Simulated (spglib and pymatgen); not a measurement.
The cell below is in an arbitrary setting: basis, origin, orientation and order of atoms are not standard.

```cif
data_Au2Na4
_chemical_formula_sum 'Au2 Na4'
_space_group_name_H-M_alt 'P 1'
_space_group_IT_number 1
_cell_length_a 5.87450
_cell_length_b 9.20840
_cell_length_c 5.61695
_cell_angle_alpha 52.412
_cell_angle_beta 118.560
_cell_angle_gamma 141.606
loop_
_space_group_symop_operation_xyz
  'x, y, z'
loop_
_atom_site_label
_atom_site_type_symbol
_atom_site_fract_x
_atom_site_fract_y
_atom_site_fract_z
_atom_site_occupancy
Au1 Au 0.32933 0.76701 0.71866 1
Au2 Au 0.32933 0.76701 0.21866 1
Na1 Na 0.97995 0.26701 0.29397 1
Na2 Na 0.67871 0.26701 0.64335 1
Na3 Na 0.67871 0.61639 0.79397 1
Na4 Na 0.97995 0.91763 0.14335 1
```

**Question.** Find the space group, the conventional cell and the occupied Wyckoff positions.

**Answer.** Tetragonal, point group 4/mmm, Pearson symbol tI12; the primitive cell holds 6 atoms. Sites, in one of the equivalent choices of origin:

Space group I4/mcm (No. 140); a = b = 7.297 Å, c = 5.617 Å, α = β = γ = 90.00°

| atom | site | symmetry | x | y | z |
|---|---|---|---|---|---|
| Na | 8h | m.2m | 0.1747 | 0.3253 | 0.0000 |
| Au | 4a | 422 | 0.0000 | 0.0000 | 0.2500 |

Coordinates from mp-1363 of the Materials Project (computed, not measured). By spglib and pymatgen, symprec 0.01 Å.
